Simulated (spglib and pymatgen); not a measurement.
**LiMoN₂: one structure**

```yaml
crystal:
  lattice:
    - [1.44569, 0.83467, 5.29899]
    - [-1.44569, 0.83467, 5.29899]
    - [0.00000, -1.66934, 5.29899]
  atoms:
    - { symbol: Li, position: [0.58641, 0.58641, 0.58641] }
    - { symbol: Mo, position: [0.41408, 0.41408, 0.41408] }
    - { symbol: N, position: [0.15738, 0.15738, 0.15738] }
    - { symbol: N, position: [0.00345, 0.00345, 0.00345] }
```

Q: Reduce this cell to its standard setting and name the space group.

A: Trigonal, point group 3m, Pearson symbol hR4; the primitive cell holds 4 atoms. Sites, in one of the equivalent choices of origin:

Space group R3m, hexagonal axes (No. 160); a = b = 2.8914 Å, c = 15.8970 Å, α = β = 90.00°, γ = 120.00°

```
atom  site  symmetry       x       y       z
----  ----  --------  ------  ------  ------
Li      3a        3m  0.0000  0.0000  0.4136
Mo      3a        3m  0.0000  0.0000  0.5859
N       3a        3m  0.0000  0.0000  0.8426
N       3a        3m  0.0000  0.0000  0.9966
```

Coordinates from mp-1211056 of the Materials Project (computed, not measured). (spglib and pymatgen; tolerance 0.01 Å.)
